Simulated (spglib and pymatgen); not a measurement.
## KNaW(OF$_{2}$)$_{2}$ in P4/nmm

Space group P4/nmm, origin choice 1 (No. 129); a = 6.170 Å, b = 6.170 Å, c = 8.393 Å, α = 90.00°, β = 90.00°, γ = 90.00°

```csv
atom,site,symmetry,x,y,z
K,2a,-4m2,0.0000,0.0000,0.0000
Na,2c,4mm,0.5000,0.0000,0.2737
W,2c,4mm,0.0000,0.5000,0.2411
O,2c,4mm,0.0000,0.5000,0.4557
O,2c,4mm,0.0000,0.5000,0.0183
F,8j,..m,0.2262,0.2738,0.2323
```

In the conventional cell, repeated periodically, the K atom at (0.0000, 0.0000, 0.0000) of the first cell is replaced by Sc; no atom relaxes.

Problem. Give the symmetry of the changed crystal and its independent sites.

Solution. Tetragonal, point group -42m (order 8, from 16), Pearson symbol tP18. Sites in one of the equivalent settings:

Space group P-4m2 (No. 115); a = b = 6.170 Å, c = 8.393 Å, α = β = γ = 90.00°

```tsv
atom	site	symmetry	x	y	z
K	1b	-4m2	0.5000	0.5000	0.0000
Sc	1a	-4m2	0.0000	0.0000	0.0000
Na	2g	2mm.	0.5000	0.0000	0.2737
W	2g	2mm.	0.0000	0.5000	0.2411
O	2g	2mm.	0.0000	0.5000	0.4557
O	2g	2mm.	0.0000	0.5000	0.0183
F	8l	1	0.2262	0.2738	0.2323
```

Coordinates from mp-1189134 of the Materials Project (computed, not measured). Worked out with spglib and pymatgen to 0.01 Å.
